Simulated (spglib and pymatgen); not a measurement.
Space group P-62m (No. 189); a = 7.4718 Å, b = 7.4718 Å, c = 3.9435 Å, α = 90.00°, β = 90.00°, γ = 120.00°

| atom | site | symmetry | x | y | z |
|---|---|---|---|---|---|
| Y | 3g | m2m | 0.4070 | 0.4070 | 0.5000 |
| In | 3f | m2m | 0.0000 | 0.2552 | 0.0000 |
| Rh | 2c | -6.. | 0.3333 | 0.6667 | 0.0000 |
| Rh | 1b | -62m | 0.0000 | 0.0000 | 0.5000 |

**Question.** Do the factor-group analysis of the Γ-point phonons.

**Answer.** Point group -6m2, 9 atoms in the primitive cell, 27 modes. Γ = 2A1' + 2A2' + 7E' + A1'' + 4A2'' + 2E''. Acoustic: E' + A2''. IR active: 6E' + 3A2''. Raman active: 2A1' + 6E' + 2E''. Silent: 2A2' + A1''. (Labels as in phonopy's character tables, standard setting.)

**Question.** Can this crystal be polar, piezoelectric or chiral, and how many independent tensor components has it?

**Answer.** Point group: -6m2
Centre of inversion: no
Chiral (Sohncke) group: no
Spontaneous polarisation: forbidden
Dielectric tensor: 2 independent; non-zero ε11, ε22, ε33
Piezoelectric tensor: 1 independent; non-zero d11, d12, d26
Elastic tensor: 5 independent; non-zero C11, C12, C13, C22, C23, C33, C44, C55, C66

(Cartesian frame: a along x, b in the xy plane; Voigt indices.)

The structure is the DFT-relaxed one (GGA, GGA+U or r2SCAN) of Materials Project entry mp-31347. Analysis: spglib and pymatgen, 0.01 Å.
